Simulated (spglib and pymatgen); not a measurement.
```cif
data_As2EuZn2
_chemical_formula_sum 'Eu1 Zn2 As2'
_space_group_name_H-M_alt 'P-3m1'
_space_group_IT_number 164
_space_group_name_Hall '-P 3 2"'
_cell_length_a 4.20701
_cell_length_b 4.20701
_cell_length_c 7.08760
_cell_angle_alpha 90.000
_cell_angle_beta 90.000
_cell_angle_gamma 120.000
loop_
_atom_site_label
_atom_site_type_symbol
_atom_site_symmetry_multiplicity
_atom_site_Wyckoff_symbol
_atom_site_fract_x
_atom_site_fract_y
_atom_site_fract_z
_atom_site_occupancy
Eu1 Eu 1 a 0.00000 0.00000 0.00000 1
Zn1 Zn 2 d 0.66667 0.33333 0.36751 1
As1 As 2 d 0.33333 0.66667 0.26695 1
```

Task: Which lines does a powder of this crystal give with Co Kα radiation (λ = 1.79026 Å)?

Result: Simulated powder pattern, Co Kα, λ = 1.79026 Å (kinematic, ideal powder, no thermal factors, no anomalous dispersion; the 30 strongest lines at most, above 1 %, up to 2θ = 90°):

| 2θ (°) | d (Å) | I/Imax (%) | hkl |
|---|---|---|---|
| 14.51 | 7.088 | 3.2 | (0001) |
| 32.07 | 3.240 | 100 | (0 1 -1 1)+(1 0 -1 1) |
| 41.26 | 2.540 | 73 | (0 1 -1 2)+(1 0 -1 2) |
| 44.53 | 2.363 | 15 | (0003) |
| 50.37 | 2.104 | 65 | (1 1 -2 0) |
| 53.69 | 1.982 | 24 | (1 0 -1 3)+(0 1 -1 3) |
| 60.69 | 1.772 | 1.5 | (0004) |
| 60.97 | 1.764 | 17 | (2 0 -2 1)+(0 2 -2 1) |
| 67.08 | 1.620 | 18 | (2 0 -2 2)+(0 2 -2 2) |
| 68.35 | 1.593 | 6.3 | (0 1 -1 4)+(1 0 -1 4) |
| 69.47 | 1.571 | 25 | (1 1 -2 3) |
| 76.70 | 1.443 | 8.6 | (0 2 -2 3)+(2 0 -2 3) |
| 82.68 | 1.355 | 4.0 | (1 1 -2 4) |
| 82.93 | 1.352 | 14 | (1 2 -3 1)+(2 1 -3 1) |
| 85.31 | 1.321 | 11 | (0 1 -1 5)+(1 0 -1 5) |
| 88.43 | 1.284 | 18 | (1 2 -3 2)+(2 1 -3 2) |
| 89.62 | 1.270 | 3.3 | (2 0 -2 4)+(0 2 -2 4) |

Structure: Materials Project mp-1017559, relaxed with DFT. Worked out with spglib and pymatgen to 0.01 Å.
